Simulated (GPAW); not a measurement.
# Collinear magnetic orders of Fe2O3 (Hematite) with GPAW, part 2 of 2

Does Fe2O3 (Hematite) prefer parallel or opposed moments, or none?

GPAW 26.7.0; PBE with U = 4.5 eV on Fe d; plane waves with GPAW's PAW setups, scalar-relativistic.

So far, largest spin moment in the augmentation sphere (μB): step 2 (run 1 (ferro ++++)) 4.28; step 3 (run 2 (antiferro ++--)) 4.20.

### 4. Run 3 (antiferro +-+-)

Another pattern of signs weighs the neighbour shells otherwise.

The input, order3.py:

```python
import json
import numpy as np
from ase import Atoms
from ase.parallel import paropen, parprint
from gpaw import GPAW

atoms = Atoms(['Fe', 'Fe', 'Fe', 'Fe', 'O', 'O', 'O', 'O', 'O', 'O'],
    cell=[[2.519, 1.45434533, 4.59066667],
         [-2.519, 1.45434533, 4.59066667],
         [0.0, -2.90869066, 4.59066667]],
    scaled_positions=[[0.3553, 0.3553, 0.3553],
         [0.1447, 0.1447, 0.1447],
         [0.6447, 0.6447, 0.6447],
         [0.8553, 0.8553, 0.8553],
         [0.5559, 0.9441, 0.25],
         [0.25, 0.5559, 0.9441],
         [0.9441, 0.25, 0.5559],
         [0.4441, 0.0559, 0.75],
         [0.75, 0.4441, 0.0559],
         [0.0559, 0.75, 0.4441]],
    pbc=True,
    magmoms=[4.0, -4.0, 4.0, -4.0, 0.0, 0.0, 0.0, 0.0, 0.0, 0.0])
atoms.calc = GPAW(mode={'name': 'pw', 'ecut': 700},
    xc='PBE',
    kpts={'size': (6, 6, 6), 'gamma': True},
    occupations={'name': 'fermi-dirac', 'width': 0.05},
    convergence={'density': 1e-05, 'energy': 1e-05},
    maxiter=200,
    setups={'Fe': ':d,4.5'},
    symmetry={'tolerance': 1e-4},
    txt='order3.txt')
e = atoms.get_potential_energy(force_consistent=True)
res = {'free_energy': e, 'energy_sigma0': atoms.get_potential_energy(), 'fermi_energy': atoms.calc.get_fermi_level()}
res['moments'] = atoms.get_magnetic_moments().tolist()
res['total'] = atoms.get_magnetic_moment()
parprint('site moments (muB):', np.round(res['moments'], 3))
parprint(f"total moment: {res['total']:.3f} muB")
parprint(f'free energy: {e:.6f} eV')
atoms.calc.write('order3.gpw')
with paropen('results.json', 'w') as f:
    json.dump(res, f)
```

Run with:

```sh
$ OMP_NUM_THREADS=1 mpirun -n 4 gpaw python order3.py > order3.log
```

Numbers of over 12 decimals in the logs are rounded to 6 here.

What it wrote:

```text
site moments (muB): [ 4.161 -4.161  4.161 -4.161 -0.    -0.    -0.    -0.    -0.    -0.   ]
total moment: -0.000 muB
free energy: -75.764971 eV

--- order3.txt ---
Input parameters:
  mode=PW(ecut=700),
  convergence={'density': 1e-05, 'energy': 1e-05},
  kpts=MonkhorstPack(size=(6, 6, 6), gamma=True),
  maxiter=200,
  occupations=Occupations(name='fermi-dirac', width=0.05),
  setups={'Fe': ':d,4.5'},
[...]
|         41 |        10.033 |     0.000 |        10.033 |     0.000 |
|        ... |               |           |               |           |
|         44 |        11.260 |     0.000 |        11.260 |     0.000 |

Gap: 2.627 eV
Transition (v -> c):
  (s=1, k=11, n=33, [0.33, 0.00, -0.17]) -> (s=1, k=19, n=34, [0.33, 0.33, -0.17])
Direct/indirect transitions are different
Direct gap: 2.649 eV
Transition at: (s=1->0, k=9, n=33, [0.33, -0.17, 0.17])

[key lines of the parts left out:]
Free energy:     -75.764971
Converged in 13 steps
dipole moment: (0.000000, 0.000000, -0.000262)  # |e|*Ang
Fermi level: 7.201
```

Elapsed: 5.1 min, on 4 MPI ranks of AMD EPYC (Zen 3), shared host; peak memory 1.5 GiB; 18 min of CPU time.

Spin moment in the augmentation sphere by atom:

```csv
atom,spin moment in the augmentation sphere (μB)
Fe1,4.16
Fe2,-4.16
Fe3,4.16
Fe4,-4.16
O5,0.00
O6,0.00
O7,0.00
O8,0.00
O9,0.00
O10,0.00
```

Numbers from this step:

```yaml
magnetization: 0 μB
final_state: antiferromagnetic
```

It lies 265 meV a seeded atom under the first start, and its largest moment is 4.16 μB against 4.28 μB.

### 5. Order 4, typed as antiferro +--+

An opposed order shows whether the pairs that it reverses prefer unlike signs.

order4.py is the script of step 4 with these lines changed:

```diff
@@ -21,3 +21,3 @@
     pbc=True,
-    magmoms=[4.0, -4.0, 4.0, -4.0, 0.0, 0.0, 0.0, 0.0, 0.0, 0.0])
+    magmoms=[4.0, -4.0, -4.0, 4.0, 0.0, 0.0, 0.0, 0.0, 0.0, 0.0])
 atoms.calc = GPAW(mode={'name': 'pw', 'ecut': 700},
@@ -30,3 +30,3 @@
     symmetry={'tolerance': 1e-4},
-    txt='order3.txt')
+    txt='order4.txt')
 e = atoms.get_potential_energy(force_consistent=True)
@@ -38,3 +38,3 @@
 parprint(f'free energy: {e:.6f} eV')
-atoms.calc.write('order3.gpw')
+atoms.calc.write('order4.gpw')
 with paropen('results.json', 'w') as f:
```

Run with:

```sh
$ OMP_NUM_THREADS=1 mpirun -n 4 gpaw python order4.py > order4.log
```

What it wrote:

```text
site moments (muB): [ 4.21 -4.21 -4.21  4.21 -0.   -0.   -0.    0.    0.    0.  ]
total moment: -0.000 muB
free energy: -75.226827 eV

--- order4.txt ---
Input parameters:
  mode=PW(ecut=700),
  convergence={'density': 1e-05, 'energy': 1e-05},
  kpts=MonkhorstPack(size=(6, 6, 6), gamma=True),
  maxiter=200,
  occupations=Occupations(name='fermi-dirac', width=0.05),
  setups={'Fe': ':d,4.5'},
[...]
|         40 |         9.835 |     0.000 |         9.835 |     0.000 |
|         41 |         9.837 |     0.000 |         9.837 |     0.000 |
|        ... |               |           |               |           |
|         44 |        11.270 |     0.000 |        11.270 |     0.000 |

Gap: 2.312 eV
Transition (v -> c):
  (s=0, k=0, n=33, [0.00, 0.00, 0.00]) -> (s=0, k=10, n=34, [0.33, 0.00, -0.33])
Direct/indirect transitions are different
Direct gap: 2.423 eV
Transition at: (s=0, k=4, n=33, [0.17, 0.17, 0.00])

[key lines of the parts left out:]
Free energy:     -75.226827
Converged in 13 steps
dipole moment: (0.000000, 0.000000, -0.000262)  # |e|*Ang
Fermi level: 7.397
```

Wall time 5.3 min (4 MPI ranks); peak memory 1.5 GiB; 18 min of CPU time.

Read from the output:

- magnetization: 0 μB
- final state: antiferromagnetic
- largest moment: 4.210 μB

It lies 130 meV a seeded atom under the first start, and its largest moment is 4.21 μB against 4.28 μB.

### 6. Order 5, typed as ferri +++-

Reversing part of the moments tests the sign of the couplings between them.

order5.py is the script of step 5 with these lines changed:

```diff
@@ -21,3 +21,3 @@
     pbc=True,
-    magmoms=[4.0, -4.0, -4.0, 4.0, 0.0, 0.0, 0.0, 0.0, 0.0, 0.0])
+    magmoms=[4.0, 4.0, 4.0, -4.0, 0.0, 0.0, 0.0, 0.0, 0.0, 0.0])
 atoms.calc = GPAW(mode={'name': 'pw', 'ecut': 700},
@@ -30,3 +30,3 @@
     symmetry={'tolerance': 1e-4},
-    txt='order4.txt')
+    txt='order5.txt')
 e = atoms.get_potential_energy(force_consistent=True)
@@ -38,3 +38,3 @@
 parprint(f'free energy: {e:.6f} eV')
-atoms.calc.write('order4.gpw')
+atoms.calc.write('order5.gpw')
 with paropen('results.json', 'w') as f:
```

Run with:

```sh
$ OMP_NUM_THREADS=1 mpirun -n 4 gpaw python order5.py > order5.log
```

What it wrote:

```text
site moments (muB): [ 4.209  4.264  4.225 -4.146  0.107  0.107  0.107  0.161  0.161  0.161]
total moment: 10.000 muB
free energy: -75.266863 eV

--- order5.txt ---
Input parameters:
  mode=PW(ecut=700),
  convergence={'density': 1e-05, 'energy': 1e-05},
  kpts=MonkhorstPack(size=(6, 6, 6), gamma=True),
  maxiter=200,
  occupations=Occupations(name='fermi-dirac', width=0.05),
  setups={'Fe': ':d,4.5'},
[...]
|         41 |         9.314 |     0.000 |        10.235 |     0.000 |
|        ... |               |           |               |           |
|         49 |        19.128 |     0.000 |        20.038 |     0.000 |

Gap: 2.044 eV
Transition (v -> c):
  (s=0, k=0, n=38, [0.00, 0.00, 0.00]) -> (s=1, k=10, n=29, [0.33, 0.00, -0.33])
Direct/indirect transitions are different
Direct gap: 2.086 eV
Transition at: (s=0->1, k=36, n=38, [0.50, 0.50, 0.00])

[key lines of the parts left out:]
Free energy:     -75.266863
Converged in 15 steps
dipole moment: (-0.000000, -0.000000, -0.092817)  # |e|*Ang
Fermi level: 7.325
```

The job ended after 6.2 min (4 MPI ranks; peak memory 1.5 GiB; 22 min of CPU time).

This step gave:

```
magnetization  : 10.000 μB
final state    : ferrimagnetic
largest moment : 4.264 μB
```

It lies 140 meV a seeded atom under the first start, and its largest moment is 4.26 μB against 4.28 μB.

### 7. Start 6: no spin polarisation

This run holds no moments, which gives a state to set the others against.

nospin.py is the script of step 6 with these lines changed:

```diff
@@ -20,4 +20,3 @@
          [0.0559, 0.75, 0.4441]],
-    pbc=True,
-    magmoms=[4.0, 4.0, 4.0, -4.0, 0.0, 0.0, 0.0, 0.0, 0.0, 0.0])
+    pbc=True)
 atoms.calc = GPAW(mode={'name': 'pw', 'ecut': 700},
@@ -30,11 +29,7 @@
     symmetry={'tolerance': 1e-4},
-    txt='order5.txt')
+    txt='nospin.txt')
 e = atoms.get_potential_energy(force_consistent=True)
 res = {'free_energy': e, 'energy_sigma0': atoms.get_potential_energy(), 'fermi_energy': atoms.calc.get_fermi_level()}
-res['moments'] = atoms.get_magnetic_moments().tolist()
-res['total'] = atoms.get_magnetic_moment()
-parprint('site moments (muB):', np.round(res['moments'], 3))
-parprint(f"total moment: {res['total']:.3f} muB")
 parprint(f'free energy: {e:.6f} eV')
-atoms.calc.write('order5.gpw')
+atoms.calc.write('nospin.gpw')
 with paropen('results.json', 'w') as f:
```

Run with:

```sh
$ OMP_NUM_THREADS=1 mpirun -n 4 gpaw python nospin.py > nospin.log
```

What it wrote:

```text
free energy: -63.924635 eV

--- nospin.txt ---
Input parameters:
  mode=PW(ecut=700),
  convergence={'density': 1e-05, 'energy': 1e-05},
  kpts=MonkhorstPack(size=(6, 6, 6), gamma=True),
  maxiter=200,
  occupations=Occupations(name='fermi-dirac', width=0.05),
  setups={'Fe': ':d,4.5'},
  symmetry=Symmetry(tolerance=0.0001),
  xc=XC(name='PBE')

Diagonalizing LCAO Hamiltonian
Converting LCAO to pw mode

            Fe

[...]
|         39 |         8.402 |     0.000 |
|         40 |         9.247 |     0.000 |
|         41 |         9.251 |     0.000 |
|        ... |               |           |
|         44 |        11.051 |     0.000 |

Gap: 0.056 eV
Transition (v -> c):
  (s=0, k=10, n=33, [0.33, 0.00, -0.33]) -> (s=0, k=8, n=34, [0.33, -0.17, 0.00])
Direct/indirect transitions are different
Direct gap: 0.057 eV
Transition at: (s=0, k=11, n=33, [0.33, 0.00, -0.17])

[key lines of the parts left out:]
Free energy:     -63.924635
Converged in 33 steps
dipole moment: (-0.000000, 0.000000, -0.000262)  # |e|*Ang
Fermi level: 5.499
```

The job ended after 6.4 min (4 MPI ranks; peak memory 1.2 GiB; 23 min of CPU time).

Numbers from this step:

* final state: non-magnetic (no spin polarisation)

It lies 2695 meV a seeded atom over the first start.

### 8. Ranking

These are free energies at a smearing of 0.05 eV, so its entropy term is in the differences. They are divided by the number of seeded atoms, so that cells of unlike size compare.

Orders:

```csv
start,final state,typed order kept,energy over the lowest (meV a seeded atom),largest site moment (μB),net moment (μB a primitive cell),mesh matched,CPU time (s)
ferro ++++,ferromagnetic,yes,265,4.276,20,yes,1215
antiferro ++--,antiferromagnetic,yes,102.1,4.198,0,yes,1047
antiferro +-+-,antiferromagnetic,yes,0,4.161,0,yes,1078
antiferro +--+,antiferromagnetic,yes,134.5,4.21,0,yes,1102
ferri +++-,ferrimagnetic,yes,124.5,4.264,10,yes,1320
no spin polarisation,non-magnetic,-,2960,0,0,yes,1384
```

### 9. Summary of results

| Quantity | Value |
| --- | --- |
| lowest state found | antiferromagnetic (typed antiferro +-+-) |
| largest site moment | 4.16 μB |
| next state | antiferromagnetic, 102 meV a seeded atom higher |
| run without spin seeds, over the lowest | 2960 meV a seeded atom |

In words: The lowest state found is antiferromagnetic, reached from the start antiferro +-+-, with moments up to 4.16 μB. The next state costs 102 meV a seeded atom. Under a U a spinless open shell is left with part-filled orbitals, which the U penalises, so its energy is no clean measure of what the moments gain. This is the lowest of 6 finished starts, no proof of the ground state.

[Logs and program files are shortened in this print: banners, set-up blocks, solver, clock and traceback lines can be left out without a mark of their own.]

[Logs are printed without paths, hosts, clocks, repeated set-up lines and the standing remarks that a program may print on its own settings, such as how far it seeks lower states.]

[Hosts, paths, dates, database ids (printed as entryN), source tags and the programs' standing remarks are cut or masked in the printed files.]

[Where a cell is said to come from a database of computed structures, the database is the Materials Project.]
